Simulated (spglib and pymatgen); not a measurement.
## Mn₃CuN in Pm-3m

Space group Pm-3m (No. 221); a = b = c = 3.829 Å, α = β = γ = 90.00°

| atom | site | symmetry | x | y | z |
|---|---|---|---|---|---|
| Mn | 3c | 4/mm.m | 0.0000 | 0.5000 | 0.5000 |
| Cu | 1a | m-3m | 0.0000 | 0.0000 | 0.0000 |
| N | 1b | m-3m | 0.5000 | 0.5000 | 0.5000 |

How many optical modes are there at Γ, of which symmetry, and which show in IR and Raman spectra?

Point group m-3m, 5 atoms in the primitive cell, 15 modes. Γ = 4T1u + T2u. Acoustic: T1u. IR active: 3T1u. Raman active: none. Silent: T2u. (Labels as in phonopy's character tables, standard setting.)

The structure is the DFT-relaxed one (GGA, GGA+U or r2SCAN) of Materials Project entry mp-510380. (spglib and pymatgen; tolerance 0.01 Å.)
